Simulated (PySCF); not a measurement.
PySCF job for C₂H₃BO₃, SMILES O=C1COB1O, TDA-PBE/def2-SVPD. Geometry optimised at TPSSh-D3(BJ)/def2-SVP. This is a generated structure with no PubChem entry under its InChIKey; it may be hypothetical. Other conformers were not sampled.

```python
import numpy as np
from pyscf import gto, scf, dft, tdscf

mol = gto.M(
    atom='''
    O    -1.31325298    1.61497550   -0.00000000
    C    -0.42400604    0.80369827   -0.00000000
    C     1.12176286    0.93793955   -0.00000000
    O     1.27673270   -0.51565278   -0.00000000
    B    -0.07305295   -0.78778155   -0.00000000
    O    -0.63127677   -2.01205766    0.00000000
    H     1.55990386    1.39000699    0.90466750
    H     1.55990386    1.39000699   -0.90466749
    H    -1.59870749   -1.98905364    0.00000000
    ''',
    basis='def2-SVPD',
    charge=0,
    spin=0,
    symmetry=True,
    max_memory=1600,
    verbose=4,
)
mf = dft.RKS(mol, xc='pbe').density_fit(auxbasis='def2-universal-jkfit')
mf.grids.level = 3
mf.conv_tol = 1e-9
mf.max_cycle = 100
mf.kernel()
mf.grids = dft.Grids(mol).set(level=1).build(with_non0tab=True)  # coarser grid for the response kernel
td = tdscf.TDA(mf)
td.singlet = True
td.nstates = 10
td.conv_tol = 1e-4
td.positive_eig_threshold = 1e-6
td.kernel(x0=td.get_init_guess(mf, 15))
td.analyze()
tt = tdscf.TDA(mf)
tt.singlet = False
tt.nstates = 4
tt.conv_tol = 1e-4
tt.positive_eig_threshold = 1e-6
tt.kernel(x0=tt.get_init_guess(mf, 9))
tt.analyze(verbose=3)
```

It prints:

```
PySCF version 2.14.0

[INPUT] verbose = 4
[INPUT] num. atoms = 9
[INPUT] num. electrons = 44
[INPUT] charge = 0
[INPUT] spin (= nelec alpha-beta = 2S) = 0
[INPUT] symmetry True subgroup None
[INPUT] Mole.unit = angstrom
[INPUT] Symbol           X                Y                Z      unit          X                Y                Z       unit  Magmom
[INPUT]  1 O     -1.313252980000   1.614975500000   0.000000000000 AA   -2.481688464469   3.051861392883   0.000000000000 Bohr   0.0
[INPUT]  2 C     -0.424006040000   0.803698270000   0.000000000000 AA   -0.801255290761   1.518769617087   0.000000000000 Bohr   0.0
[INPUT]  3 C      1.121762860000   0.937939550000   0.000000000000 AA    2.119824582109   1.772448870898   0.000000000000 Bohr   0.0
[INPUT]  4 O      1.276732700000  -0.515652780000   0.000000000000 AA    2.412675137276  -0.974442529571   0.000000000000 Bohr   0.0
[INPUT]  5 B     -0.073052950000  -0.787781550000   0.000000000000 AA   -0.138050068092  -1.488691375485   0.000000000000 Bohr   0.0
[INPUT]  6 O     -0.631276770000  -2.012057660000   0.000000000000 AA   -1.192940204100  -3.802237924233   0.000000000000 Bohr   0.0
[INPUT]  7 H      1.559903860000   1.390006990000   0.904667500000 AA    2.947791076052   2.626732522331   1.709573808795 Bohr   0.0
[INPUT]  8 H      1.559903860000   1.390006990000  -0.904667490000 AA    2.947791076052   2.626732522331  -1.709573789898 Bohr   0.0
[INPUT]  9 H     -1.598707490000  -1.989053640000   0.000000000000 AA   -3.021119309391  -3.758766626669   0.000000000000 Bohr   0.0

nuclear repulsion = 208.303149070742
point group symmetry = Cs
symmetry origin: [ 4.03717464e-17 -4.29483297e-10  4.29483207e-10]
symmetry axis x: [ 1.00000000e+00 -5.51600829e-09  3.50803319e-10]
symmetry axis y: [-5.51600829e-09 -1.00000000e+00 -1.88296659e-10]
symmetry axis z: [-3.50803320e-10 -1.88296676e-10  1.00000000e+00]
num. orbitals of irrep A' = 104
num. orbitals of irrep A" = 49
number of shells = 63
number of NR pGTOs = 219
number of NR cGTOs = 153
basis = def2-SVPD
ecp = {}


******** <class 'pyscf.df.df_jk.DFSymAdaptedRKS'> ********
method = DFSymAdaptedRKS
initial guess = minao
damping factor = 0
level_shift factor = 0
DIIS = <class 'pyscf.scf.diis.CDIIS'>
diis_start_cycle = 1
diis_space = 8
diis_damp = 0
SCF conv_tol = 1e-09
SCF conv_tol_grad = None
SCF max_cycles = 100
direct_scf = False
XC library pyscf.dft.libxc version 7.1.2
    S. Lehtola, C. Steigemann, M. J. T. Oliveira, and M. A. L. Marques,  SoftwareX 7, 1–5 (2018)
XC functionals = pbe
    J. P. Perdew, K. Burke, and M. Ernzerhof,  Phys. Rev. Lett. 77, 3865 (1996)
    J. P. Perdew, K. Burke, and M. Ernzerhof,  Phys. Rev. Lett. 78, 1396 (1997)
    J. P. Perdew, K. Burke, and M. Ernzerhof,  Phys. Rev. Lett. 77, 3865 (1996)
    J. P. Perdew, K. Burke, and M. Ernzerhof,  Phys. Rev. Lett. 78, 1396 (1997)
radial grids:
    Treutler-Ahlrichs [JCP 102, 346 (1995); DOI:10.1063/1.469408] (M4) radial grids

becke partition: Becke, JCP 88, 2547 (1988); DOI:10.1063/1.454033
pruning grids: <function nwchem_prune>
grids dens level: 3
symmetrized grids: True
atomic radii adjust function: <function treutler_atomic_radii_adjust>
small_rho_cutoff = 0
Freeze 0 electrons in irreps []
    44 free electrons in irreps A' A"
Set gradient conv threshold to 3.16228e-05
Initial guess from minao.
tot grids = 113952
init E= -328.725565605953
HOMO (A') = -0.296217352367385  LUMO (A") = -0.166388469697666  gap/eV = 3.53282
cycle= 1 E= -327.772144532279  delta_E= 0.953  |g|= 1.11  |ddm|= 4.26
HOMO (A') = -0.0989686242792205  LUMO (A") = -0.0283567132412388  gap/eV = 1.92145
cycle= 2 E= -326.362326432496  delta_E= 1.41  |g|= 2.84  |ddm|= 3.81
HOMO (A') = -0.203332703152844  LUMO (A") = -0.0983617690230148  gap/eV = 2.85640
cycle= 3 E= -327.97812828879  delta_E= -1.62  |g|= 0.37  |ddm|= 3.08
HOMO (A') = -0.209555182918705  LUMO (A") = -0.117299941146736  gap/eV = 2.51039
cycle= 4 E= -327.998252869109  delta_E= -0.0201  |g|= 0.232  |ddm|= 0.513
HOMO (A') = -0.225407331051424  LUMO (A") = -0.126059176534756  gap/eV = 2.70340
cycle= 5 E= -328.007802657792  delta_E= -0.00955  |g|= 0.0745  |ddm|= 0.249
HOMO (A') = -0.21611304046105  LUMO (A") = -0.119048114801357  gap/eV = 2.64127
cycle= 6 E= -328.008957550313  delta_E= -0.00115  |g|= 0.0208  |ddm|= 0.0873
HOMO (A') = -0.215383242250895  LUMO (A") = -0.118185385300319  gap/eV = 2.64489
cycle= 7 E= -328.009032001032  delta_E= -7.45e-05  |g|= 0.00795  |ddm|= 0.0224
HOMO (A') = -0.21580514856648  LUMO (A") = -0.11854009467104  gap/eV = 2.64672
cycle= 8 E= -328.009044514384  delta_E= -1.25e-05  |g|= 0.00163  |ddm|= 0.0078
HOMO (A') = -0.215838208797931  LUMO (A") = -0.118584644736544  gap/eV = 2.64640
cycle= 9 E= -328.009045037531  delta_E= -5.23e-07  |g|= 0.000573  |ddm|= 0.00252
HOMO (A') = -0.215853996214856  LUMO (A") = -0.118573726766509  gap/eV = 2.64713
cycle= 10 E= -328.009045111708  delta_E= -7.42e-08  |g|= 0.000152  |ddm|= 0.000892
HOMO (A') = -0.215870392461994  LUMO (A") = -0.118590550987421  gap/eV = 2.64712
cycle= 11 E= -328.009045116314  delta_E= -4.61e-09  |g|= 8.05e-05  |ddm|= 0.000294
HOMO (A') = -0.21586385400772  LUMO (A") = -0.118584914773854  gap/eV = 2.64709
cycle= 12 E= -328.009045117829  delta_E= -1.51e-09  |g|= 8.27e-06  |ddm|= 0.000111
HOMO (A') = -0.215862933010096  LUMO (A") = -0.118583952123841  gap/eV = 2.64710
cycle= 13 E= -328.009045117828  delta_E= 6.82e-13  |g|= 8.51e-06  |ddm|= 2.08e-05
HOMO (A') = -0.21586317256528  LUMO (A") = -0.118584867735347  gap/eV = 2.64708
Extra cycle  E= -328.009045117746  delta_E= 8.25e-11  |g|= 2.18e-05  |ddm|= 2.65e-05
converged SCF energy = -328.009045117746
tot grids = 38496
Overwritten attributes  positive_eig_threshold  of <class 'pyscf.tdscf.rks.TDA'>


******** <class 'pyscf.tdscf.rks.TDA'> for <class 'pyscf.df.df_jk.DFSymAdaptedRKS'> ********
nstates = 10 singlet
deg_eia_thresh = 1.000e-03
wfnsym = None
conv_tol = 0.0001
eigh lindep = 1e-12
eigh level_shift = 0
eigh max_cycle = 100


Excitation energies (eV)
[2.96726567 5.08813286 5.12344914 5.58316512 6.2250537  6.40676112
 6.60757486 6.76490213 6.81382447 7.01342737]

** Singlet excitation energies and oscillator strengths **
Excited State   1:   A"      2.96727 eV    417.84 nm  f=0.0006
      22 -> 23        0.70599
Excited State   2:   A'      5.08813 eV    243.67 nm  f=0.0050
      21 -> 23       -0.69260
Excited State   3:   A'      5.12345 eV    241.99 nm  f=0.0074
      22 -> 24       -0.70516
Excited State   4:   A"      5.58317 eV    222.07 nm  f=0.0000
      20 -> 23        0.70401
Excited State   5:   A'      6.22505 eV    199.17 nm  f=0.0324
      22 -> 25        0.69752
Excited State   6:   A'      6.40676 eV    193.52 nm  f=0.0145
      22 -> 26       -0.69474
Excited State   7:   A"      6.60757 eV    187.64 nm  f=0.0204
      22 -> 27       -0.70222
Excited State   8:   A'      6.76490 eV    183.28 nm  f=0.0367
      18 -> 23       -0.10622
      19 -> 23       -0.68056
Excited State   9:   A"      6.81382 eV    181.96 nm  f=0.0001
      17 -> 23        0.70118
Excited State  10:   A"      7.01343 eV    176.78 nm  f=0.0010
      21 -> 24       -0.70440

** Transition electric dipole moments (AU) **
state          X           Y           Z        Dip. S.      Osc.
  1         0.0000      0.0000      0.0925      0.0086      0.0006
  2         0.1934      0.0535     -0.0000      0.0403      0.0050
  3        -0.0817      0.2290     -0.0000      0.0591      0.0074
  4         0.0000     -0.0000      0.0025      0.0000      0.0000
  5         0.3615      0.2860     -0.0000      0.2125      0.0324
  6         0.2727     -0.1333      0.0000      0.0922      0.0145
  7         0.0000     -0.0000      0.3552      0.1261      0.0204
  8        -0.1436     -0.4481     -0.0000      0.2214      0.0367
  9        -0.0000     -0.0000      0.0201      0.0004      0.0001
 10         0.0000      0.0000      0.0749      0.0056      0.0010

** Transition velocity dipole moments (imaginary part, AU) **
state          X           Y           Z        Dip. S.      Osc.
  1        -0.0000     -0.0000     -0.0331      0.0011      0.0067
  2        -0.0311      0.0228     -0.0000      0.0015      0.0053
  3        -0.0127      0.0323      0.0000      0.0012      0.0043
  4         0.0000      0.0000     -0.0243      0.0006      0.0019
  5         0.0651      0.0590     -0.0000      0.0077      0.0225
  6         0.0130     -0.0504      0.0000      0.0027      0.0077
  7        -0.0000     -0.0000      0.0153      0.0002      0.0006
  8        -0.0290     -0.0360     -0.0000      0.0021      0.0057
  9         0.0000      0.0000      0.0001      0.0000      0.0000
 10        -0.0000     -0.0000      0.0270      0.0007      0.0019

** Transition magnetic dipole moments (imaginary part, AU) **
state          X           Y           Z
  1         0.6427     -0.7312     -0.0000
  2         0.0000     -0.0000     -0.4310
  3         0.0000      0.0000     -0.1700
  4        -0.0996     -0.2207      0.0000
  5        -0.0000     -0.0000      0.3143
  6         0.0000     -0.0000     -0.1406
  7        -0.5593      0.1001     -0.0000
  8         0.0000     -0.0000     -0.2607
  9         0.3577     -0.0929      0.0000
 10         0.0261     -0.1860     -0.0000


******** <class 'pyscf.tdscf.rks.TDA'> for <class 'pyscf.df.df_jk.DFSymAdaptedRKS'> ********
nstates = 4 triplet
deg_eia_thresh = 1.000e-03
wfnsym = None
conv_tol = 0.0001
eigh lindep = 1e-12
eigh level_shift = 0
eigh max_cycle = 100


Excitation energies (eV)
[2.25989231 4.32459276 5.04559376 5.05939067]

** Triplet excitation energies and oscillator strengths **
Excited State   1:   A"      2.25989 eV    548.63 nm  f=0.0000
Excited State   2:   A'      4.32459 eV    286.70 nm  f=0.0000
Excited State   3:   A'      5.04559 eV    245.73 nm  f=0.0000
Excited State   4:   A"      5.05939 eV    245.06 nm  f=0.0000
```

Self-consistency was reached.
